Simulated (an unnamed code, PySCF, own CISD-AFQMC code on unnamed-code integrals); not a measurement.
Constitutional and geometric isomers with formula C2H2. Gas-phase values, no solvent. Strings in code marks are SMILES.

Quantity: electronic energy of isomers of C2H2 relative to `C#C`, in eV. The restricted reference of `[C]=C` is unstable towards unrestricted orbitals. AFQMC values (own CISD-AFQMC code on the unnamed code integrals) carry a statistical error of up to ±0.013 eV (one standard error) and the bias of the phaseless constraint.

Level 1: composite: frozen-core CCSD(T) with HF/cc-pV5Z and the correlation energy extrapolated as X^-3 from cc-pVQZ and cc-pV5Z, plus phaseless AFQMC minus CCSD(T) in cc-pVTZ // B3LYP-D3(BJ)/def2-TZVP (unnamed code)
Level 2: frozen-core CCSDT(Q)/6-31g // B3LYP-D3(BJ)/def2-TZVP (unnamed code)
Level 3: PBE-D3(BJ)/def2-TZVP // B3LYP-D3(BJ)/def2-TZVP (PySCF)
Level 4: B3LYP/6-31G* // B3LYP-D3(BJ)/def2-TZVP (PySCF)

```json
[
 {"species": "`[C]=C`", "level 2": "2.08", "level 3": "1.95", "level 4": "1.81"}
]
```

**Question.** What does level 1 give for each?

**Answer.** 
- `[C]=C`: 1.95
